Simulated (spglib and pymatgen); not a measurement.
Space group C2/m (No. 12); a = 15.741 Å, b = 4.097 Å, c = 16.835 Å, α = γ = 90.00°, β = 101.09°

```csv
atom,site,symmetry,x,y,z
La,4i,m,0.1245,0.0000,0.0241
La,4i,m,0.0180,0.5000,0.1683
La,4i,m,0.2679,0.5000,0.2057
La,4i,m,0.4215,0.0000,0.4073
La,4i,m,0.1406,0.0000,0.4143
S,4i,m,0.3225,0.0000,0.0992
S,4i,m,0.1596,0.0000,0.2442
S,4i,m,0.0458,0.0000,0.7156
S,4i,m,0.2130,0.0000,0.5930
N,4i,m,0.4273,0.0000,0.5497
O,4i,m,0.0025,0.0000,0.9138
O,4i,m,0.1394,0.5000,0.0965
```

Expand the sites to the full conventional cell.

48 atoms, in fractional coordinates:

```
atom       x       y       z
----  ------  ------  ------
La    0.1245  0.0000  0.0241
La    0.3755  0.5000  0.9759
La    0.6245  0.5000  0.0241
La    0.8755  0.0000  0.9759
La    0.0180  0.5000  0.1683
La    0.4820  0.0000  0.8317
La    0.5180  0.0000  0.1683
La    0.9820  0.5000  0.8317
La    0.2321  0.0000  0.7943
La    0.2679  0.5000  0.2057
La    0.7321  0.5000  0.7943
La    0.7679  0.0000  0.2057
La    0.0785  0.5000  0.5927
La    0.4215  0.0000  0.4073
La    0.5785  0.0000  0.5927
La    0.9215  0.5000  0.4073
La    0.1406  0.0000  0.4143
La    0.3594  0.5000  0.5857
La    0.6406  0.5000  0.4143
La    0.8594  0.0000  0.5857
S     0.1775  0.5000  0.9008
S     0.3225  0.0000  0.0992
S     0.6775  0.0000  0.9008
S     0.8225  0.5000  0.0992
S     0.1596  0.0000  0.2442
S     0.3404  0.5000  0.7558
S     0.6596  0.5000  0.2442
S     0.8404  0.0000  0.7558
S     0.0458  0.0000  0.7156
S     0.4542  0.5000  0.2844
S     0.5458  0.5000  0.7156
S     0.9542  0.0000  0.2844
S     0.2130  0.0000  0.5930
S     0.2870  0.5000  0.4070
S     0.7130  0.5000  0.5930
S     0.7870  0.0000  0.4070
N     0.0727  0.5000  0.4503
N     0.4273  0.0000  0.5497
N     0.5727  0.0000  0.4503
N     0.9273  0.5000  0.5497
O     0.0025  0.0000  0.9138
O     0.4975  0.5000  0.0862
O     0.5025  0.5000  0.9138
O     0.9975  0.0000  0.0862
O     0.1394  0.5000  0.0965
O     0.3606  0.0000  0.9035
O     0.6394  0.0000  0.0965
O     0.8606  0.5000  0.9035
```

The structure is the DFT-relaxed one (GGA, GGA+U or r2SCAN) of Materials Project entry mp-1019896. By spglib and pymatgen, symprec 0.01 Å.
